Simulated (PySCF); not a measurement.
Gas-phase reaction: KH ⇌ K + H

Computed with PySCF and rigid-rotor harmonic-oscillator thermochemistry at 1 bar. Table values come from the NASA 1993 polynomials. † marks an energy on the PBE0/def2-TZVP geometry and frequencies; other levels use their own. MP2 and CCSD(T) freeze the core. Open shells (unrestricted): K (multiplicity 2), H (multiplicity 2); the rest are closed-shell singlets. For K the outer core is correlated in a valence basis, which is rough. MP2 isn't extrapolated to the basis-set limit; its ΔH°(298 K) is 118.5 kJ in def2-SVP and 138.5 kJ in def2-TZVPP. CCSD(T) isn't extrapolated to the basis-set limit; its ΔH°(298 K) is 138.9 kJ in def2-SVP and 160.7 kJ in def2-TZVPP. The harmonic model lacks anharmonicity and excited electronic states, which grow with temperature; levels with a mode under 35 cm⁻¹ are left out. The table's entry may be an old estimate for KH (not checked at source).

```tsv
level	ΔH°(298 K), kJ	minus table	ΔG°(800 K), kJ
table	184.0	-	119.9
CCSD(T)/def2-TZVPP†	160.7	-23.3	96.5
M06-2X/def2-TZVP†	168.8	-15.2	104.6
MP2/def2-TZVPP†	138.5	-45.5	74.2
PBE/def2-SVP	159.1	-24.9	95.0
PBE/def2-TZVP†	163.7	-20.3	99.4
ωB97X-V/def2-TZVP†	178.6	-5.4	114.3
```
